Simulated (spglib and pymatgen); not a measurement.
```cif
data_Ge4IrLa2Rh3
_chemical_formula_sum 'La2 Ge4 Ir1 Rh3'
_space_group_name_H-M_alt 'P-4m2'
_space_group_IT_number 115
_space_group_name_Hall 'P -4 -2'
_cell_length_a 4.22587
_cell_length_b 4.22587
_cell_length_c 10.65282
_cell_angle_alpha 90.000
_cell_angle_beta 90.000
_cell_angle_gamma 90.000
loop_
_atom_site_label
_atom_site_type_symbol
_atom_site_symmetry_multiplicity
_atom_site_Wyckoff_symbol
_atom_site_fract_x
_atom_site_fract_y
_atom_site_fract_z
_atom_site_occupancy
La1 La 2 g 0.00000 0.50000 0.24980 1
Ge1 Ge 2 g 0.50000 0.00000 0.12437 1
Ge2 Ge 2 g 0.50000 0.00000 0.37612 1
Ir1 Ir 1 b 0.50000 0.50000 0.00000 1
Rh1 Rh 1 d 0.00000 0.00000 0.50000 1
Rh2 Rh 1 a 0.00000 0.00000 0.00000 1
Rh3 Rh 1 c 0.50000 0.50000 0.50000 1
```

Problem. Describe the stacking of atomic layers parallel to (001) and the surface mesh of an ideal cut.

Solution. Surface mesh 4.226 Å × 4.226 Å, angle 90.0°, area 17.86 Å². The stacking repeats (up to a lateral shift) every 10.653 Å. Layers (atoms within 0.1 Å grouped), per mesh:

| layer | height (Å) | atoms | gap to next (Å) |
|---|---|---|---|
| 1 | 0.00 | Ge | 1.32 |
| 2 | 1.32 | Rh2 | 1.32 |
| 3 | 2.64 | Ge | 1.35 |
| 4 | 3.99 | La | 1.34 |
| 5 | 5.32 | Ge | 1.32 |
| 6 | 6.65 | Ir Rh | 1.32 |
| 7 | 7.97 | Ge | 1.34 |
| 8 | 9.31 | La | 1.35 |

The structure is the DFT-relaxed one (GGA, GGA+U or r2SCAN) of Materials Project entry mp-1223229. Analysis: spglib and pymatgen, 0.01 Å.
